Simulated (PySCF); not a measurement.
H4Si2, charge +1, doublet, at a GFN2-xTB geometry (a state made from the parent by changing its charge; the spin is typed, not shown lowest). Base run: HF/def2-SVP (PySCF).

PySCF was given this input:
```python
from pyscf import gto, scf

mol = gto.Mole()
mol.atom = '''
    Si   -1.128008   -0.033747   -0.023356
    Si    1.128008    0.033747    0.023356
    H    -1.974367    1.157572   -0.072024
    H    -1.902955   -1.273570   -0.008257
    H     1.974367   -1.157572    0.072024
    H     1.902955    1.273570    0.008257
'''
mol.basis = 'def2-svp'
mol.charge = 1
mol.spin = 1
mol.verbose = 4
mol.build()

mf = scf.UHF(mol)
mf.kernel()
mo_i, mo_e, stable_i, stable_e = mf.stability(internal=True, external=True, return_status=True, nroots=6, tol=1e-6)
print('internally stable:', stable_i, ' externally stable:', stable_e)
if not stable_i:
    umf = mf.copy()
    umf.scf_summary = {}
    umf.kernel(umf.make_rdm1(mo_i, mf.mo_occ))
```

The bond that is stretched is that between atoms 5 and 2. A test that says stable can miss a lower solution.

Each row names what was changed in the base input (with any setting that the change needs).

| change | ΔE vs base (eV) | <S^2> | E after following the instability (Eh) | <S^2> there | stability test says |
|---|---|---|---|---|---|
| base | 0.00 | 0.758 | - | - | stable |
| bond × 1.25 | 0.87 | 0.763 | - | - | stable |
| bond × 1.5 | 2.37 | 0.779 | -579.59385 | 1.02 | internal instability |
| bond × 1.8 | 3.98 | 0.759 | -579.57930 | 1.57 | internal instability |
| bond × 2.2 | 5.57 | 0.759 | -579.56013 | 1.72 | internal instability |
| bond × 3.0 | 7.27 | 0.759 | -579.55823 | 1.76 | internal instability |

On stretching, the SCF can end on different states; <S^2> shows the spin contamination of each.
